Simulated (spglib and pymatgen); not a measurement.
Total pair distribution g(r) of the ideal crystal, all pairs weighted alike, broadened by a Gaussian of σ = 0.08 Å:

```
r (Å) | g(r)
      1.5 |  0.00
      1.6 | ## 0.15
      1.7 | ############### 1.13
      1.8 | ########################### 2.07
      1.9 | ############ 0.89
      2.0 | # 0.09
      2.1 |  0.00
      2.2 |  0.02
      2.3 | ### 0.22
      2.4 | ########### 0.81
      2.5 | ###################### 1.65
      2.6 | ########################### 2.06
      2.7 | ############################## 2.28
      2.8 | ######################## 1.84
      2.9 | ############ 0.91
      3.0 | ###### 0.46
      3.1 | ######### 0.66
      3.2 | ############## 1.04
      3.3 | ################## 1.35
      3.4 | ################# 1.27
      3.5 | ############# 0.99
      3.6 | ############# 1.00
      3.7 | ############# 0.96
      3.8 | ########## 0.73
      3.9 | ######## 0.60
      4.0 | ######## 0.64
      4.1 | ############ 0.91
      4.2 | ################ 1.23
      4.3 | ################# 1.26
      4.4 | ############## 1.05
      4.5 | ############# 0.97
      4.6 | ############# 1.01
      4.7 | ############## 1.04
      4.8 | ############### 1.16
      4.9 | ############### 1.13
      5.0 | ############ 0.92
      5.1 | ########## 0.73
      5.2 | ########## 0.77
      5.3 | ############## 1.04
      5.4 | ################# 1.27
      5.5 | ################ 1.22
      5.6 | ############### 1.13
      5.7 | ############ 0.94
      5.8 | ############ 0.88
      5.9 | ############ 0.93
      6.0 | ############# 0.96
```

### Question
To which candidate does the pair distribution belong?
A) CeAsO3, P2₁/c (No. 14), a = 9.1574 Å, b = 7.8351 Å, c = 8.3522 Å, α = γ = 90.00°, β = 103.49°
B) Zn2As2O7, C2/m (No. 12), a = 6.7595 Å, b = 8.6296 Å, c = 4.8634 Å, α = γ = 90.00°, β = 104.45°
C) Ce2SbO2, C2/m (No. 12), a = 5.6771 Å, b = 5.6654 Å, c = 6.8191 Å, α = γ = 90.00°, β = 113.06°

### Answer
A, CeAsO3, P2₁/c (No. 14), a = 9.1574 Å, b = 7.8351 Å, c = 8.3522 Å, α = γ = 90.00°, β = 103.49°

Other candidates: Ce2SbO2, DFT-relaxed, Materials Project mp-685137; Zn2As2O7, DFT-relaxed, Materials Project mp-754262.

Coordinates from mp-1195015 of the Materials Project (computed, not measured). (spglib and pymatgen; tolerance 0.01 Å.)
